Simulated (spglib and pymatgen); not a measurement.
Simulated powder pattern, Cu Kα1, λ = 1.54056 Å (kinematic, ideal powder, no thermal factors, no anomalous dispersion; the 14 strongest lines at most, above 1 %, up to 2θ = 90°):

```
2θ (°)  I/Imax (%)
------  ----------
18.52           85
28.91          100
30.25           22
33.37           12
38.43           24
45.66           18
47.92           24
48.22           47
56.94           30
57.47           15
57.98          8.7
63.03          7.7
78.00           12
89.61           14
```

Problem. Pick the candidate that matches the pattern.
(A) NaHoF4, I4₁/amd, origin choice 1 (No. 141), a = b = 5.3653 Å, c = 10.6059 Å, α = β = γ = 90.00°
(B) NaCoF3, Cmcm (No. 63), a = 3.0429 Å, b = 9.9057 Å, c = 7.4360 Å, α = β = γ = 90.00°
(C) NaHF2, R-3m, hexagonal axes (No. 166), a = b = 3.3946 Å, c = 13.7125 Å, α = β = 90.00°, γ = 120.00°
(D) NaMgF3, Pm-3m (No. 221), a = b = c = 3.9508 Å, α = β = γ = 90.00°

Solution. A, NaHoF4, I4₁/amd, origin choice 1 (No. 141), a = b = 5.3653 Å, c = 10.6059 Å, α = β = γ = 90.00°

Other candidates: NaMgF3, DFT-relaxed, Materials Project mp-560399; NaCoF3, DFT-relaxed, Materials Project mp-1078336; NaHF2, DFT-relaxed, Materials Project mp-27837.

The structure is the DFT-relaxed one (GGA, GGA+U or r2SCAN) of Materials Project entry mp-675798. (spglib and pymatgen; tolerance 0.01 Å.)
